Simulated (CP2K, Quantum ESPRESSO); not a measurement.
A Quantum ESPRESSO input for a self-consistent single point of BaCuTeF (P1, 8 atoms in the cell) (DFT, LDA (PZ), plane waves, GBRV 1.5 ultrasoft (LDA) pseudopotentials):

```fortran
&control
    calculation = 'scf'
    prefix = 'BaCuTeF'
    outdir = './tmp'
    pseudo_dir = './'
    tprnfor = .true.
    tstress = .true.
/
&system
    ibrav = 0
    nat = 8
    ntyp = 4
    ecutwfc = 50
    ecutrho = 400
    occupations = 'fixed'
    nbnd = 44
/
&electrons
    conv_thr = 1e-10
    mixing_beta = 0.5
/
ATOMIC_SPECIES
Ba   137.3270  ba_lda_v1.uspp.F.UPF
Cu    63.5460  cu_lda_v1.2.uspp.F.UPF
Te   127.6000  te_lda_v1.uspp.F.UPF
F     18.9984  f_lda_v1.4.uspp.F.UPF
CELL_PARAMETERS angstrom
   4.4488100000     0.0000000000     0.0000000000
   0.0000000000     4.4488100000     0.0000000000
   0.0000000000     0.0000000000     9.5266500000
ATOMIC_POSITIONS crystal
Ba   -0.0015120000    0.4904630000    0.6570990000
Ba    0.4973770000   -0.0009520000    0.3505940000
Cu   -0.0076440000    0.0002200000   -0.0018550000
Cu    0.4889280000    0.5045800000   -0.0005670000
Te    0.5004670000    0.0087980000    0.8338560000
Te    0.0238000000    0.5141180000    0.1587770000
F     0.4909350000    0.4922090000    0.5006220000
F     0.0076490000   -0.0094350000    0.5014740000
K_POINTS automatic
3 3 2  0 0 0
```

Question: Give the CP2K input for the same structure, mesh, smearing and functional.

Answer: This is the input that was run; spellings and numerical settings could be chosen otherwise.

```
&GLOBAL
  PROJECT bacutef
  RUN_TYPE ENERGY_FORCE
  PRINT_LEVEL LOW
&END GLOBAL
&FORCE_EVAL
  METHOD Quickstep
  STRESS_TENSOR ANALYTICAL
  &DFT
    BASIS_SET_FILE_NAME BASIS_MOLOPT
    POTENTIAL_FILE_NAME GTH_POTENTIALS
    &QS
      METHOD GPW
      EPS_DEFAULT 1E-11
    &END QS
    &MGRID
      CUTOFF 600
      REL_CUTOFF 60
      NGRIDS 5
    &END MGRID
    &SCF
      SCF_GUESS ATOMIC
      EPS_SCF 1E-6
      MAX_SCF 100
      ADDED_MOS 12
      &DIAGONALIZATION
        ALGORITHM STANDARD
      &END DIAGONALIZATION
      &MIXING
        METHOD BROYDEN_MIXING
        ALPHA 0.2
        NBUFFER 12
      &END MIXING
    &END SCF
    &KPOINTS
      SCHEME MONKHORST-PACK 3 3 2
      GAMMA_CENTERED T
    &END KPOINTS
    &XC
      &XC_FUNCTIONAL PADE
      &END XC_FUNCTIONAL
    &END XC
    &PRINT
      &MO
        EIGENVALUES T
        OCCUPATION_NUMBERS T
        NDIGITS 8
        FILENAME mo
        &EACH
          QS_SCF 0
        &END EACH
        ADD_LAST NUMERIC
      &END MO
      &MULLIKEN OFF
      &END MULLIKEN
    &END PRINT
  &END DFT
  &SUBSYS
    &CELL
      A 4.44881000 0.00000000 0.00000000
      B 0.00000000 4.44881000 0.00000000
      C 0.00000000 0.00000000 9.52665000
      PERIODIC XYZ
    &END CELL
    &COORD
      SCALED
      Ba      -0.00151200     0.49046300     0.65709900
      Ba       0.49737700    -0.00095200     0.35059400
      Cu      -0.00764400     0.00022000    -0.00185500
      Cu       0.48892800     0.50458000    -0.00056700
      Te       0.50046700     0.00879800     0.83385600
      Te       0.02380000     0.51411800     0.15877700
      F        0.49093500     0.49220900     0.50062200
      F        0.00764900    -0.00943500     0.50147400
    &END COORD
    &KIND Ba
      BASIS_SET DZVP-MOLOPT-SR-GTH-q10
      POTENTIAL GTH-PADE-q10
    &END KIND
    &KIND Cu
      BASIS_SET DZVP-MOLOPT-SR-GTH-q11
      POTENTIAL GTH-PADE-q11
    &END KIND
    &KIND Te
      BASIS_SET DZVP-MOLOPT-SR-GTH-q6
      POTENTIAL GTH-PADE-q6
    &END KIND
    &KIND F
      BASIS_SET DZVP-MOLOPT-SR-GTH-q7
      POTENTIAL GTH-PADE-q7
    &END KIND
  &END SUBSYS
  &PRINT
    &FORCES ON
    &END FORCES
    &STRESS_TENSOR ON
    &END STRESS_TENSOR
  &END PRINT
&END FORCE_EVAL
```

Basis settings and potentials, where a program has them, do not carry over. This input uses DFT LDA (Pade form), GPW, DZVP-MOLOPT-SR-GTH basis, GTH-PADE potentials (GTH_POTENTIALS). LDA parametrisations can differ slightly between programs.

The starting cell comes from a database of computed structures (which also holds hypothetical and non-ambient phases and stackings), without a prior relaxation at this level. Its atoms were displaced at random from the sites of space group no. 129.
